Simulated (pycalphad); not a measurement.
CALPHAD calculation (pycalphad, COST 507 light-alloy database (1999)), 1 atm. The database dates from 1999; later assessments differ in places, in temperatures and in the compounds included. The system is extrapolated from its subsystems; higher-order compounds may be missing. Diffusion is slow at the low end, where real alloys seldom reach equilibrium.

Task: How does the equilibrium phase assembly of Mg-8.59Li-5.92Al-2.44Cu (at.%) change on cooling from 1050 K to 350 K?

Result: 
```json
[
 {"T (K)": "851.7", "phases above": "liquid", "phases below": "hcp + liquid"},
 {"T (K)": "788.0", "phases above": "hcp + liquid", "phases below": "hcp + LAVES_C15 + liquid"},
 {"T (K)": "749.8", "phases above": "hcp + LAVES_C15 + liquid", "phases below": "hcp + LAVES_C15"},
 {"T (K)": "740.5", "phases above": "hcp + LAVES_C15", "phases below": "hcp + LAVES_C15 + LAVES_C36"},
 {"T (K)": "730.2", "phases above": "hcp + LAVES_C15 + LAVES_C36", "phases below": "hcp + LAVES_C36"},
 {"T (K)": "630.8", "phases above": "hcp + LAVES_C36", "phases below": "ALLI + hcp + LAVES_C36"},
 {"T (K)": "405.8", "phases above": "ALLI + hcp + LAVES_C36", "phases below": "ALCULI_T1 + ALLI + hcp + LAVES_C36"},
 {"T (K)": "405.4", "phases above": "ALCULI_T1 + ALLI + hcp + LAVES_C36", "phases below": "ALCULI_T1 + ALLI + hcp"}
]
```
Changes were sought between steps of 20 K, so a narrower field can be missed.

Database names, with the compositions (at.%) that they take in these runs: LAVES_C15: Cu 36 Mg 33 Al 29; LAVES_C36: Al 32-35 Cu 31-34 Mg 33; ALLI: Li 49 Al 47 Mg 2; ALCULI_T1: Al 50 Li 25 Cu 25.
